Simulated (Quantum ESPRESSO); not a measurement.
**Band energies of ScAgSe2**

```
CELL_PARAMETERS angstrom
      3.85638     0.00000     0.00000
     -1.92819     3.33973     0.00000
      0.00000     0.00000     6.45537
ATOMIC_POSITIONS crystal
  Sc 0.00000 0.00000 0.00000
  Se 0.33333 0.66667 0.23728
  Se 0.66667 0.33333 0.76272
  Ag 0.00000 0.00000 0.50000
```

PBE (Quantum ESPRESSO, PseudoDojo norm-conserving, 86 Ry, no spin-orbit coupling); path ΓMKΓALHA,LM,KH; energies in eV from the valence-band maximum.

| k (1/Å) | point | band 27 | band 28 | band 29 | band 30 | band 31 | band 32 | band 33 | band 34 |
|---|---|---|---|---|---|---|---|---|---|
| 0.00 | Γ | -1.73 | -1.73 | -1.07 | -0.88 | -0.88 | 1.52 | 1.52 | 1.93 |
| 0.24 |  | -2.49 | -1.75 | -1.73 | -1.02 | -0.50 | 1.45 | 1.72 | 1.98 |
| 0.59 |  | -3.57 | -2.85 | -2.01 | -1.30 | -0.80 | 1.02 | 2.16 | 2.31 |
| 0.82 |  | -3.48 | -3.00 | -2.25 | -1.59 | -1.37 | 0.92 | 2.35 | 2.51 |
| 0.94 | M | -3.29 | -3.05 | -2.29 | -1.77 | -1.38 | 0.91 | 2.38 | 2.52 |
| 1.16 |  | -3.13 | -3.00 | -2.53 | -1.73 | -1.59 | 1.27 | 2.31 | 2.42 |
| 1.48 | K | -3.06 | -2.71 | -2.71 | -1.90 | -1.90 | 1.50 | 2.39 | 2.39 |
| 1.70 |  | -3.19 | -2.97 | -2.46 | -2.13 | -1.35 | 1.59 | 2.26 | 2.32 |
| 2.03 |  | -3.41 | -2.82 | -1.83 | -1.82 | -0.39 | 1.56 | 1.78 | 2.33 |
| 2.24 |  | -2.83 | -2.21 | -1.66 | -1.30 | -0.29 | 1.59 | 1.62 | 2.04 |
| 2.57 | Γ | -1.73 | -1.73 | -1.07 | -0.88 | -0.88 | 1.52 | 1.52 | 1.93 |
| 2.94 |  | -2.74 | -2.37 | -2.37 | -0.11 | -0.11 | 1.38 | 1.38 | 1.52 |
| 3.06 | A | -3.06 | -2.45 | -2.45 | 0.00 | 0.00 | 1.35 | 1.35 | 1.45 |
| 3.16 |  | -3.25 | -2.43 | -2.26 | -0.28 | -0.10 | 1.35 | 1.45 | 1.60 |
| 3.47 |  | -3.01 | -2.36 | -2.18 | -1.39 | -0.74 | 1.01 | 1.91 | 2.13 |
| 3.68 |  | -3.22 | -2.55 | -2.48 | -1.10 | -0.89 | 0.72 | 1.92 | 2.33 |
| 4.00 | L | -3.04 | -2.97 | -2.73 | -0.86 | -0.55 | 0.48 | 2.36 | 2.48 |
| 4.32 |  | -3.09 | -3.04 | -2.98 | -1.36 | -0.90 | 1.23 | 2.23 | 2.25 |
| 4.54 | H | -3.13 | -3.13 | -3.12 | -1.19 | -1.19 | 1.71 | 2.05 | 2.05 |
| 4.81 |  | -3.29 | -2.87 | -2.75 | -1.30 | -1.24 | 1.56 | 1.66 | 2.43 |
| 4.99 |  | -3.22 | -2.73 | -2.14 | -1.60 | -1.23 | 1.43 | 1.56 | 2.45 |
| 5.26 |  | -3.16 | -2.41 | -1.61 | -1.58 | -0.87 | 1.47 | 1.56 | 2.28 |
| 5.54 |  | -3.21 | -2.44 | -2.30 | -0.21 | -0.08 | 1.39 | 1.39 | 1.57 |
| 5.63 | A | -3.06 | -2.45 | -2.45 | 0.00 | 0.00 | 1.35 | 1.35 | 1.45 |
| 5.63 | L | -3.04 | -2.97 | -2.73 | -0.86 | -0.55 | 0.48 | 2.36 | 2.48 |
| 5.92 |  | -3.37 | -2.93 | -2.48 | -1.35 | -1.17 | 0.80 | 2.38 | 2.51 |
| 6.11 | M | -3.29 | -3.05 | -2.29 | -1.77 | -1.38 | 0.91 | 2.38 | 2.52 |
| 6.11 | K | -3.06 | -2.71 | -2.71 | -1.90 | -1.90 | 1.50 | 2.39 | 2.39 |
| 6.31 |  | -3.11 | -2.91 | -2.91 | -1.61 | -1.61 | 1.59 | 2.24 | 2.24 |
| 6.60 | H | -3.13 | -3.13 | -3.12 | -1.19 | -1.19 | 1.71 | 2.05 | 2.05 |

The PBE gap is indirect, 0.48 eV, from A to L; the smallest direct gap is 1.02 eV.

Spin-orbit splittings are left out.

Geometry relaxed with PBEsol.

The structure is a Materials Project entry; no match was found in the copy of COD used, and its stability was not checked.
